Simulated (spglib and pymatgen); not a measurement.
An unreduced description of a crystal follows.

```
CELL_PARAMETERS angstrom
      6.95346    -6.95346     0.00000
      0.00000     6.95346     0.00000
      3.47673    -3.47673     4.70040
ATOMIC_POSITIONS crystal
  Ag 0.71140 0.71702 0.59988
  Ag 0.21140 0.71702 0.09988
  Ag 0.71140 0.71702 0.09988
  Ag 0.71140 0.21702 0.59988
  Ag 0.21140 0.21702 0.09988
  Ag 0.21140 0.21702 0.59988
  Ag 0.71140 0.21702 0.09988
  Ag 0.21140 0.71702 0.59988
  O  0.50788 0.80872 0.17680
  O  0.33800 0.12532 0.17680
  O  0.08480 0.30872 0.02296
  O  0.92970 0.13884 0.67680
  O  0.49310 0.29520 0.52296
  O  0.41618 0.79520 0.67680
  O  0.00662 0.63884 0.52296
  O  0.91492 0.62532 0.02296
```

**Question.** Determine the space group and list the independent atoms.

**Answer.** Tetragonal, point group 4/m, Pearson symbol tI32; the primitive cell holds 16 atoms. Sites, in one of the equivalent choices of origin:

Space group I4₁/a, origin choice 1 (No. 88); a = b = 6.953 Å, c = 9.401 Å, α = β = γ = 90.00°

```tsv
atom	site	symmetry	x	y	z
Ag	8d	-1	0.2500	0.0000	0.3750
Ag	8c	-1	0.0000	0.2500	0.1250
O	16f	1	0.2432	0.0849	0.0865
```

Coordinates from mp-1288 of the Materials Project (computed, not measured). By spglib and pymatgen, symprec 0.01 Å.
